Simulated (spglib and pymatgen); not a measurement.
Space group F-43m (No. 216); a = 7.152 Å, b = 7.152 Å, c = 7.152 Å, α = 90.00°, β = 90.00°, γ = 90.00°

| atom | site | symmetry | x | y | z |
|---|---|---|---|---|---|
| Gd | 4b | -43m | 0.5000 | 0.5000 | 0.5000 |
| Er | 4c | -43m | 0.2500 | 0.2500 | 0.2500 |
| Co | 16e | .3m | 0.8752 | 0.8752 | 0.8752 |

Task: Which lines does a powder of this crystal give with Cu Kα radiation (λ = 1.54184 Å)?

Result: Simulated powder pattern, Cu Kα, λ = 1.54184 Å (kinematic, ideal powder, no thermal factors, no anomalous dispersion; the 30 strongest lines at most, above 1 %, up to 2θ = 90°):

```csv
2θ (°),d (Å),I/Imax (%),hkl
21.52,4.129,15,(111)
35.50,2.529,67,(220)
41.89,2.156,100,(311)
43.85,2.065,14,(222)
56.05,1.641,4.2,(331)
63.75,1.460,24,(422)
68.12,1.376,30,(511)+(333)
75.14,1.264,22,(440)
79.24,1.209,3.5,(531)
85.96,1.131,11,(620)
89.95,1.091,11,(533)
```

Structure: Materials Project mp-1224689, relaxed with DFT. By spglib and pymatgen, symprec 0.01 Å.
